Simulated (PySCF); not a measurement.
Gas-phase reaction: CdBr2 = Cd + Br2

Method: PySCF energies plus ideal-gas RRHO corrections (1 bar). † marks an energy on the PBE0/def2-TZVP geometry and frequencies; other levels use their own. MP2 freezes the core. All species are closed-shell singlets. B3LYP is the form with VWN-RPA correlation. Cd: scalar-relativistic def2 core potential, no spin-orbit coupling. Br: all electrons, no relativistic terms. MP2 isn't extrapolated to the basis-set limit.

HF/def2-TZVP† gives ΔH°(298 K) = 317 kJ.

What do PBE0/def2-TZVP, MP2/def2-SVP†, B3LYP/def2-TZVP† give?

PBE0/def2-TZVP: 279 kJ; MP2/def2-SVP†: 321 kJ; B3LYP/def2-TZVP†: 246 kJ. For scale, ΔH°(298 K) is 317 kJ at this level, 294 kJ at ωB97M-V/def2-TZVP†, and runs from 218 to 321 kJ over the 17 levels computed.
